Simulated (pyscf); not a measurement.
7 gas-phase steps of one pattern: four-centre exchange on the singlet surface, Br–H + Ge–O or Cl–H + Ge–O or Cl–H + O–Si or F–H + O–Si broken and Br–Ge + H–O or Cl–Ge + H–O or Cl–Si + H–O or F–Si + H–O formed. Single points on ωB97X-D3(BJ)/def2-SVP structures (PySCF, gas phase). Electronic energies in kcal/mol, from the separated reactants; ΔE‡ and ΔE at ωB97M-D3(BJ)/def2-TZVP. Rows were drawn at random from the steps of this pattern with a verified saddle, stable references and no exit in the data more than 5 kcal/mol lower.

| row | step | ΔE | ΔE‡ |
|---|---|---|---|
| 1 | H₃Si–O–GeH₃ + HBr → HO–SiH₃ + H₃Ge–Br | -10.3 | 9.8 |
| 2 | HCl + HO–GeH₂–Cl → Cl–GeH₂–Cl + H₂O | -8.6 | 13.4 |
| 3 | HF + HO–Si(F)(F)–F → F–Si(F)(F)–F + H₂O | -7.4 | 15.5 |
| 4 | HCl + HO–Ge(Cl)(Cl)–Cl -> Cl–Ge(Cl)(Cl)–Cl + H₂O | -6.1 | 16.7 |
| 5 | F–SiH(F)–O–SiH₃ + HF → F–SiH(F)–F + HO–SiH₃ | -4.8 | 15.5 |
| 6 | HO–Si(OH)(OH)–OH + HCl → HO–Si(OH)(OH)–Cl + H₂O | +3.5 | 16.1 |
| 7 | HCl + HO–Si(Cl)(Cl)–Cl -> Cl–Si(Cl)(Cl)–Cl + H₂O | +4.7 | ? |

Q: Fit ΔE‡ = a + b·ΔE to the other rows and predict row 7.

A: Over the 6 complete rows the means are -5.6 (ΔE) and 14.5 (ΔE‡); least squares gives b = 0.32 and a = 16.3 kcal/mol, with residuals of 1.9 kcal/mol (root mean square; largest 3.2, row 1). For row 7: 16.3 + 0.32 × (+4.7) = 17.8 kcal/mol, an extrapolation. The computed barrier is 26.4 kcal/mol, 8.6 over the line. The scatter is large against the spread of the barriers, so the line says little here. Each barrier is that of the saddle found. Elements up to Kr have no core potential and no relativistic terms here.
